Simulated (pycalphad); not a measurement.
All values are pycalphad results on the COST 507 light-alloy database (1999) (1 atm), not direct measurements. The database dates from 1999; later assessments differ in places, in temperatures and in the compounds included. Phase fractions are per mole of atoms.

Problem. Give the equilibrium state of Al-20.64Zn-4.458Sn (wt.%) at 527 °C.

Solution. FCC_A1, fraction 0.918, with 17.9 Zn, 0.23 Sn wt.%; LIQUID, fraction 0.082, with 38.9 Zn, 32.1 Sn wt.%.

Problem. Give the equilibrium state of Al-20.64Zn-4.458Sn (wt.%) at 227 °C.

Solution. FCC_A1, fraction 0.962, with 17.0 Zn, 0.02 Sn wt.%; HCP_ZN, fraction 0.023, with 99.48 Zn, 0.14 Sn wt.%; LIQUID, fraction 0.015, with 11.6 Zn, 87.9 Sn wt.%.

FCC_A1 is fcc; HCP_ZN is hcp (Zn).
